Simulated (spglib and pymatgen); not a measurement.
Space group Pmmn, origin choice 1 (No. 59); a = 6.4178 Å, b = 6.7064 Å, c = 3.1715 Å, α = β = γ = 90.00°

| atom | site | symmetry | x | y | z |
|---|---|---|---|---|---|
| Li | 2a | mm2 | 0.0000 | 0.0000 | 0.4829 |
| Mn | 2b | mm2 | 0.5000 | 0.0000 | 0.0035 |
| F | 4f | .m. | 0.2882 | 0.5000 | 0.0010 |
| F | 4e | m.. | 0.0000 | 0.3077 | 0.4957 |

Q: What layers does a cut along (110) meet, and what is the surface unit cell?

A: Surface mesh 3.172 Å × 9.282 Å, angle 90.0°, area 29.44 Å². The stacking repeats (up to a lateral shift) every 4.637 Å. Layers (atoms within 0.1 Å grouped), per mesh:

```
layer  height (Å)  atoms  gap to next (Å)
-----  ----------  -----  ---------------
1            0.00     F2             0.44
2            0.44     F2             0.89
3            1.34    Mn2             0.89
4            2.23     F2             0.44
5            2.67     F2             0.98
6            3.65    Li2             0.98
```

The structure is the DFT-relaxed one (GGA, GGA+U or r2SCAN) of Materials Project entry mp-1176654. Analysis: spglib and pymatgen, 0.01 Å.
